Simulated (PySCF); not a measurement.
Gas-phase reaction: CH₃CHO (ethanal) + C₂H₆ → CH₃OH + C₃H₆ (cyclic)

Energies from PySCF (xtb for GFN2), thermal terms from the rigid-rotor harmonic-oscillator model, ideal gas at 1 bar. The comparison is the NASA 1993 polynomial table, which mixes measured and estimated data. † marks an energy on the PBE0/def2-TZVP geometry and frequencies; other levels use their own. MP2 and CCSD(T) freeze the core. All species are closed-shell singlets. MP2 isn't extrapolated to the basis-set limit. CCSD(T) isn't extrapolated to the basis-set limit.

```json
[
 {"level": "table", "ΔH°(298 K), kJ": "102.4"},
 {"level": "CCSD(T)/def2-SVP†", "ΔH°(298 K), kJ": "122.5"},
 {"level": "CCSD(T)/def2-TZVPP†", "ΔH°(298 K), kJ": "105.5"},
 {"level": "GFN2-xTB", "ΔH°(298 K), kJ": "51.4"},
 {"level": "MP2/def2-SVP†", "ΔH°(298 K), kJ": "?"},
 {"level": "PBE/def2-TZVP†", "ΔH°(298 K), kJ": "108.0"},
 {"level": "PBE0/def2-QZVP†", "ΔH°(298 K), kJ": "?"},
 {"level": "PBE0/def2-TZVP", "ΔH°(298 K), kJ": "98.4"},
 {"level": "r2SCAN/def2-TZVP†", "ΔH°(298 K), kJ": "108.6"},
 {"level": "LDA/def2-TZVP†", "ΔH°(298 K), kJ": "?"},
 {"level": "ωB97M-V/def2-TZVP†", "ΔH°(298 K), kJ": "?"}
]
```

Q: What belongs in the gaps?

A: 
- MP2/def2-SVP†, ΔH°(298 K), kJ: 115.6
- PBE0/def2-QZVP†, ΔH°(298 K), kJ: 93.5
- LDA/def2-TZVP†, ΔH°(298 K), kJ: 86.6
- ωB97M-V/def2-TZVP†, ΔH°(298 K), kJ: 105.1
